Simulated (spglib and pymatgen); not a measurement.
# EuSn in Cmcm

Space group Cmcm (No. 63); a = 4.931 Å, b = 11.842 Å, c = 4.456 Å, α = β = γ = 90.00°

| atom | site | symmetry | x | y | z |
|---|---|---|---|---|---|
| Eu | 4c | m2m | 0.0000 | 0.1352 | 0.7500 |
| Sn | 4c | m2m | 0.0000 | 0.5809 | 0.2500 |

In the conventional cell, repeated periodically, the Eu atom at (0.0000, 0.1352, 0.7500) of the first cell is removed; no atom relaxes.

Q: Give the symmetry of the changed crystal and its independent sites.

A: Orthorhombic, point group mm2 (order 4, from 8), Pearson symbol oP7. Geometry alone; nothing is said of energy. Sites in one of the equivalent settings:

Space group Pmm2 (No. 25); a = 4.456 Å, b = 4.931 Å, c = 11.842 Å, α = β = γ = 90.00°

```
atom  site  symmetry       x       y       z
----  ----  --------  ------  ------  ------
Eu      1b       mm2  0.0000  0.5000  0.3648
Sn      1b       mm2  0.0000  0.5000  0.0809
Sn      1c       mm2  0.5000  0.0000  0.4191
Eu      1d       mm2  0.5000  0.5000  0.6352
Eu      1a       mm2  0.0000  0.0000  0.8648
Sn      1a       mm2  0.0000  0.0000  0.5809
Sn      1d       mm2  0.5000  0.5000  0.9191
```

Structure: Materials Project mp-567833, relaxed with DFT. Worked out with spglib and pymatgen to 0.01 Å.
